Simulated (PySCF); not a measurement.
F3Si, charge +1, multiplicity 1. Atoms are numbered in the order given.

```xyz
4

F      1.5248     0.0000     0.0000
Si     0.0000     0.0000     0.0000
F     -0.7624     1.3206     0.0000
F     -0.7624    -1.3206     0.0000
```
Charge +1, spin multiplicity 1.

The structure is a stationary point at TPSSh-D3(BJ)/def2-TZVP. The multiplicity is an assumed one; other spin states were not compared. The isomer is the one that the SMILES or the coordinates give; other isomers of the formula were not compared.

All values below come from TPSSh-D3(BJ)/def2-TZVP (PySCF).

Frequencies are harmonic and unscaled.

Modes within 1.5 cm⁻¹ of each other (mostly degenerate sets) share a row, with their intensities summed.

| mode | ν (cm⁻¹) | IR (km/mol) | moving atoms (share of kinetic energy) |
|---|---|---|---|
| 1–2 | 302 | 71.0 | F 85 %, Si 15 % |
| 3 | 341 | 125.3 | Si 67 %, F 33 % |
| 4 | 845 | 0.0 | F 100 % |
| 5–6 | 1182 | 365.0 | Si 52 %, F 48 % |
